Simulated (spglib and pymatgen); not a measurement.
```cif
data_Ba2P4Rh4
_chemical_formula_sum 'Ba2 P4 Rh4'
_space_group_name_H-M_alt 'I4/mmm'
_space_group_IT_number 139
_space_group_name_Hall '-I 4 2'
_cell_length_a 3.95006
_cell_length_b 3.95006
_cell_length_c 12.79087
_cell_angle_alpha 90.000
_cell_angle_beta 90.000
_cell_angle_gamma 90.000
loop_
_atom_site_label
_atom_site_type_symbol
_atom_site_symmetry_multiplicity
_atom_site_Wyckoff_symbol
_atom_site_fract_x
_atom_site_fract_y
_atom_site_fract_z
_atom_site_occupancy
Ba1 Ba 2 a 0.00000 0.00000 0.00000 1
P1 P 4 e 0.00000 0.00000 0.34907 1
Rh1 Rh 4 d 0.00000 0.50000 0.25000 1
```

**Question.** Do the factor-group analysis of the Γ-point phonons.

**Answer.** Point group 4/mmm, 5 atoms in the primitive cell, 15 modes. Γ = A1g + B1g + 2Eg + 3A2u + 3Eu. Acoustic: A2u + Eu. IR active: 2A2u + 2Eu. Raman active: A1g + B1g + 2Eg. Silent: none. (Labels as in phonopy's character tables, standard setting.)

Coordinates from mp-8583 of the Materials Project (computed, not measured). Analysis: spglib and pymatgen, 0.01 Å.
